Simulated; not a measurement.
**WS2 (Tungstenite): a many-body input that goes wrong, and its mend**

A first try at the lowest exciton of WS2 (Tungstenite), what the program said, and an input that works.

Method: Bethe-Salpeter equation with static RPA screening on PBE, plane waves, PAW.

The database entry behind the starting cell differs from later determinations by our own check (an axis about 1.4 % long against later determinations), so it need not match the best structure at ambient conditions.

## Step 1: The structure

The structure is hexagonal, space group P6_3/mmc (No. 194). The conventional cell has a = 3.180 Å, b = 3.180 Å, c = 12.500 Å, α = 90.00°, β = 90.00°, γ = 120.00°. Nearest to W lie 6 S at 2.41 Å. S has 3 W at 2.41 Å nearest. Farther neighbours and most contacts between anions are not listed.

The cell and positions come from the Crystallography Open Database and are kept as given unless a step says otherwise. Spin-orbit coupling is left out unless a step names it. The default PAW set here is soft_2. Its files were made with PBE.

## Step 2: First try

Input file input.yaml:

```yaml
crystal:
  lattice:
    - [3.18, 0.0, 0.0]
    - [-1.59, 2.753960784, 0.0]
    - [0.0, 0.0, 12.5]
  atoms:
    - { symbol: W, position: [0.3333333333, 0.6666666667, 0.25] }
    - { symbol: W, position: [0.6666666667, 0.3333333333, 0.75] }
    - { symbol: S, position: [0.3333333333, 0.6666666667, 0.625] }
    - { symbol: S, position: [0.6666666667, 0.3333333333, 0.125] }
    - { symbol: S, position: [0.3333333333, 0.6666666667, 0.875] }
    - { symbol: S, position: [0.6666666667, 0.3333333333, 0.375] }
kpoints:
  mp_grid: { grid: [6, 6, 2] }
hamiltonian:
  xc: pbe
scf:
  occupations: { method: fixed }
gw:
  n_empty_bands: 115
  ecut_chi: 60
  qp_bands: [v2, c2]
  qp_kpoints: []
  bse: { transition_bands: [v2, c2], scissors: -2.7 }
```

Started as:

```sh
$ dft run input.yaml --threads 3 --pin off --max-ram 64512MiB --backend cuda --events-out ev --progress --plain --runs-dir out --devices 1 --max-vram 24GiB  # rebuilt from the run's record
```

Numbers of over 12 decimals in the logs are rounded to 6 here.

The program printed:

```text
GPUs: using 1 of 1 available (devices: 1).
Engine: dft, x86_64-unknown-linux-gnu
Pseudopotentials: kind: paw
Pseudopotential: W, paw, valence charge 14, recommended cutoff 420 eV (normal), W.paw
Pseudopotential: S, paw, valence charge 6, recommended cutoff 420 eV (normal), S.paw
Functional definition: PBE
  parameter kappa = 0.804
  parameter beta = 0.066725
  exchange = pbe_x(kappa = kappa, mu = beta*pi^2/3)
  correlation = pbe_c(beta = beta)
device memory: the entry about to start is reckoned to put 1.1 GiB on a device that reports 68.8 GiB free (of which the cap on the GPU budget leaves the run 24.0 GiB)
GPU FFT provider: cuFFT
GPU libraries: cuBLAS 13.8.2, cuFFT 12.4.0, cuSOLVER 12.3.4
Crystal: 6 atoms, lattice volume = 109.470 Å³
Basis set: ecut = 420 eV, 2129 PW (Γ)
Bands: 32, of which v1, the nominal top of the filled ones, is band 26 counted from 1 (25 counted from 0)
Symmetry: 24 space group operations
Space group: P63/mmc (ITA 194), of the structure as read, at distance tolerance 4.8e-5 Å
k-points: 14 of 72
Non-local potential: W, projectors of the file, l = 0: 3, l = 1: 2, l = 2: 2, l = 3: 1
Non-local potential: S, projectors of the file, l = 0: 2, l = 1: 2, l = 2: 2
PAW form: soft (Blöchl's): semilocal exchange-correlation on the pseudo side does not see the compensation charge
PAW one-centre angular grid: W, 590 points (default); XC on 64 Gauss nodes
PAW one-centre angular grid: S, 110 points (default); XC on 64 Gauss nodes
Initial density: superposition of atomic densities (neutral atoms: chi_scale 0, normalization atom), corrected by the library's trained network
Initial wavefunctions: pseudopotential atomic-orbital guess
GPU buffer pool allocated for 51840 grid points (all kernels)
GPU transforms: local potential and band sums: pruned to the plane-wave sphere, on 24×24×90
Functional: x = pbe(κ = 0.804, μ = 0.219515), c = pbe(β = 0.066725)
SCF iter   1: F=—  HF=-24382.787099 eV  |F-HF|=—  |Δ(HF+E_count)|=         —  Δρ=5.12e-3  dr2=1.66e-2  ethr=1.77e-3  ⟨swp⟩=5.0  Hψ=1822  notcnv=0  defer=33
preconditioner: auto → Resta (q_TF=auto, 2.410 Å⁻¹)  ε∞=7.5  [insulator: Δε(μ)=1.041 eV  Ē_g=8.375 eV  n_scr=26 (ndim 8)  ℏωp=21.3 eV  f_vac=0.025  ε∞_Penn≈7.5]
SCF iter   2: F=—  HF=-24382.791492 eV  |F-HF|=—  |Δ(HF+E_count)|=   4.39e-3  Δρ=2.73e-3  dr2=2.14e-3  ethr=3.19e-5  ⟨swp⟩=2.1  Hψ=754  notcnv=0  defer=54
SCF iter   3: F=—  HF=-24382.795206 eV  |F-HF|=—  |Δ(HF+E_count)|=   3.71e-3  Δρ=1.19e-3  dr2=4.51e-4  ethr=4.11e-6  ⟨swp⟩=2.1  Hψ=674  notcnv=0  defer=54
SCF iter   4: F=—  HF=-24382.796136 eV  |F-HF|=—  |Δ(HF+E_count)|=   9.30e-4  Δρ=6.56e-5  dr2=5.11e-6  ethr=8.68e-7  ⟨swp⟩=2.0  Hψ=711  notcnv=0  defer=54
SCF iter   5: F=—  HF=-24382.796141 eV  |F-HF|=—  |Δ(HF+E_count)|=   4.87e-6  Δρ=1.33e-5  dr2=1.99e-7  ethr=9.83e-9  ⟨swp⟩=2.0  Hψ=748  notcnv=0  defer=8
SCF iter   6: F=-24382.796141 eV  HF=-24382.796141 eV  |F-HF|=1.17e-8  |Δ(HF+E_count)|=   6.12e-8  Δρ=4.36e-6  dr2=2.76e-8  ethr=1.92e-10  ⟨swp⟩=5.3  Hψ=1391  notcnv=0
SCF 1 converged in 6 iterations: F = -24382.796141 eV  dr2 = 2.76e-8
[...]
device memory: the entry about to start is reckoned to put 1.2 GiB (of the 1.3 GiB reckoned in all, the device holds 0.1 GiB already) on a device that reports 68.7 GiB free (of which the cap on the GPU budget leaves the run 23.9 GiB)
NSCF: frozen V_eff on 14 k-points, pencils in batches of 32, up to order 128
[...]
WARN: gw: not made: G₀W₀ refused: gw.bse.scissors = -2.7 eV closes the least direct gap, 1.737346 eV on the levels of the self-consistent loop at fractional k = (0.333333, 0.333333, 0.000000) (k-index 12, counted from 0). Give a shift above -1.736794 eV, or none. The gap that is left must also exceed the exciton binding energy, and this is tested only in the Bethe–Salpeter solve. The run goes on to what it still can, and will not end as completed
SCF converged after 6 iterations
Free energy (F): -24382.796141 eV
Harris-Foulkes:  -24382.796141 eV  (|F-HF|=1.17e-8)
Internal energy: -24382.796141 eV  (E = F + TS)
E sigma→0 (E₀):  -24382.796141 eV
Fermi energy:    11.265030 eV
--- Per-component energies (eV) ---
  E_band       = -395.988630
  E_kinetic    = 1332.635153
  E_local      = -3640.499129  (includes V_loc(G=0)·N_el)
  E_nonlocal   = 114.712486
  E_hartree    = 1448.762133
  E_xc         = -924.384668
  E_vxc        = -830.176343  (∫ρ·V_xc dr)
  E_paw        = -19526.258880  (= ΣΔE_a)
  E_vpaw       = -270.187352  (= ΣTr[D̂ρ^β])
  E_aug_tail   = -0.000119  (compensation charges beyond the density's cutoff)
  E_ewald      = -3187.763116
  E_smearing   = -0.000000  (= −TS)
  E_closure    = 0.000000  (closes the sum)
  Σ components = -24382.796141   (vs F -24382.796141, Δ=0.00e0)
--- Band table (eV; the first three rows and the last of 14) ---
  k-point 0: bands = [... 22 lower, 8.9990, 9.6943, 10.1732, 11.2650, 13.5108, 13.5108, 13.5186, 13.5186, ... 2 higher]
  k-point 1: bands = [... 22 lower, 8.9778, 8.9778, 10.9613, 10.9613, 13.5077, 13.5077, 13.5077, 13.5077, ... 2 higher]
  k-point 2: bands = [... 22 lower, 8.9492, 9.7774, 10.0915, 10.4572, 12.8394, 13.2618, 13.3693, 13.4536, ... 2 higher]
  k-point 13: bands = [... 22 lower, 8.2312, 8.2312, 10.6075, 10.6075, 12.4366, 12.4366, 13.9183, 13.9183, ... 2 higher]
```

Wall time 4.8 s (1 × NVIDIA H100 80GB HBM3 (shared by 3 runs) with 3 threads of AMD EPYC 7R13 (Zen 3), shared host); peak memory 0.94 GiB.

**What went wrong?**

The self-consistent loop converged; the step after it was not made. The program's words: G₀W₀ refused: gw.bse.scissors = -2.7 eV closes the least direct gap, 1.737346 eV on the levels of the self-consistent loop at fractional k = (0.333333, 0.333333, 0.000000) (k-index 12, counted from 0). Give a shift above -1.736794 eV, or none. The gap that is left must also exceed the exciton binding energy, and this is tested only in the Bethe–Salpeter solve

The fault: negative scissors that close the gap. A shift more negative than minus the least direct gap leaves transitions of zero or negative energy.

## Step 3: A better input

Light makes an electron and a hole together. The Bethe-Salpeter equation adds their screened attraction and their exchange, in a window of bands around the gap. The screening is rebuilt for this mesh, statically, with 177 empty bands and 150 eV, which need not match the G0W0 run that gave the shift.

input.yaml, as its differences from that of step 2:

```diff
@@ -19,6 +19,14 @@
 gw:
-  n_empty_bands: 115
-  ecut_chi: 60
-  qp_bands: [v2, c2]
+  n_empty_bands: 177
+  ecut_chi: 150
+  qp_bands: [v1, c1]
   qp_kpoints: []
-  bse: { transition_bands: [v2, c2], scissors: -2.7 }
+  bse:
+    transition_bands: [v12, c6]
+    qp_source: scissors
+    spin: both
+    broadening: 0.15
+    e_max: 8
+    de: 0.05
+    n_excitons: 12
+    scissors: 0.48
```

The program printed:

```text
GPUs: using 1 of 1 available (devices: 1).
[...]
GPU FFT provider: cuFFT
GPU libraries: cuBLAS 13.8.2, cuFFT 12.4.0, cuSOLVER 12.3.4
Crystal: 6 atoms, lattice volume = 109.470 Å³
Basis set: ecut = 420 eV, 2129 PW (Γ)
Bands: 32, of which v1, the nominal top of the filled ones, is band 26 counted from 1 (25 counted from 0)
[... 1 set-up line left out ...]
[...]
k-points: 14 of 72
[...]
GPU buffer pool allocated for 51840 grid points (all kernels)
[...]
SCF iter   1: F=—  HF=-24382.787099 eV  |F-HF|=—  |Δ(HF+E_count)|=         —  Δρ=5.12e-3  dr2=1.66e-2  ethr=1.77e-3  ⟨swp⟩=5.0  Hψ=1822  notcnv=0  defer=33
[...]
SCF iter   6: F=-24382.796141 eV  HF=-24382.796141 eV  |F-HF|=1.17e-8  |Δ(HF+E_count)|=   6.12e-8  Δρ=4.36e-6  dr2=2.76e-8  ethr=1.92e-10  ⟨swp⟩=5.3  Hψ=1391  notcnv=0
SCF 1 converged in 6 iterations: F = -24382.796141 eV  dr2 = 2.76e-8
[...]
no quasiparticle row is asked (gw.qp_kpoints: []): no self-energy is formed
--- BSE, the full Hamiltonian: transition bands 15..32 (1-based), QP source scissors Δ = 0.4800 eV, η = 0.1500 eV ---
  direct gap over the transition bands E_g = 2.2173 eV
  independent-particle ε₂ (isotropic): the first peak in photon energy that reaches 0.5 of the largest value on the photon grid stands at 2.3000 eV
  singlet: D = 5208 transitions (at most N_k N_v N_c = 72·12·8), matrices of 18.10 MB by symmetry, their asymmetry as assembled 9.26e-13
    solver: dense (5208 poles)
    ε₂ (isotropic): the first peak in photon energy that reaches 0.5 of the largest value on the photon grid stands at 2.0000 eV
    lowest excitons Ω (binding E_g − Ω): Ω1 = 1.9945 eV (0.2229 eV) Ω2 = 1.9945 eV (0.2229 eV) Ω3 = 1.9945 eV (0.2229 eV)
  triplet (exchange-off; dark — its exciton energies are the physical product): D = 5208 transitions (at most N_k N_v N_c = 72·12·8), matrices of 18.10 MB by symmetry, their asymmetry as assembled 9.31e-13
    solver: dense (5208 poles)
[...]
[key lines of the parts left out:]
SCF converged after 6 iterations
Free energy (F): -24382.796141 eV
Fermi energy:    11.265030 eV
```

Wall time 28 s (1 × NVIDIA H100 80GB HBM3 (shared by 3 runs) with 3 threads); peak memory 1.7 GiB; 48 s of CPU time.

Numbers from this step:

* RPA ε∞ on this mesh (eigenvalues): 5.407, 13.96, 13.96
* lowest singlet exciton: 1.994 eV
* binding of the lowest state below the direct gap: 0.2229 eV
* first strong exciton (over a fiftieth of the strongest listed): 1.994 eV
* direct gap of the transition levels: 2.217 eV
* transitions in the window: 5208
* lowest triplet exciton: 1.954 eV
* triplet binding: 0.2636 eV

The binding is 0.99 times the screened Coulomb term of one mesh cell (0.22 eV), so it is not shown settled. The estimate is rough where screening is anisotropic.

The lowest singlet stands at 1.994 eV, 0.223 eV under the least direct gap on its mesh.

## Step 4: What came out

| Quantity | Value |
| --- | --- |
| first try | the many-body step was refused after 4.8 s |
| better run | lowest singlet 1.99 eV (6×6×2 mesh, bands v12 to c6, scissors 0.48 eV, screening to 150 eV, broadening 0.15 eV) |

In words: With a shift of +0.48 eV, taken from G0W0, the step runs. The lowest singlet lies at 1.994 eV, 0.223 eV below the direct gap of 2.217 eV and is bright. The many-body steps are scalar-relativistic: spin-orbit coupling is not in them.

[Paths, hosts, dates, memory and timing lines, banners, echoed tables and standing remarks are left out of the program output.]

[Logs are printed without paths, hosts, clocks, repeated set-up lines and the standing remarks that a program may print on its own settings, such as how far it seeks lower states.]

[Runs of the session that timed out or met a known fault of the program may be left out.]

[Cells called generated may have been cut or substituted from an entry of the Crystallography Open Database or the Materials Project.]

[Hosts, paths, dates, database ids (printed as entryN), source tags and the programs' standing remarks are cut or masked in the printed files.]
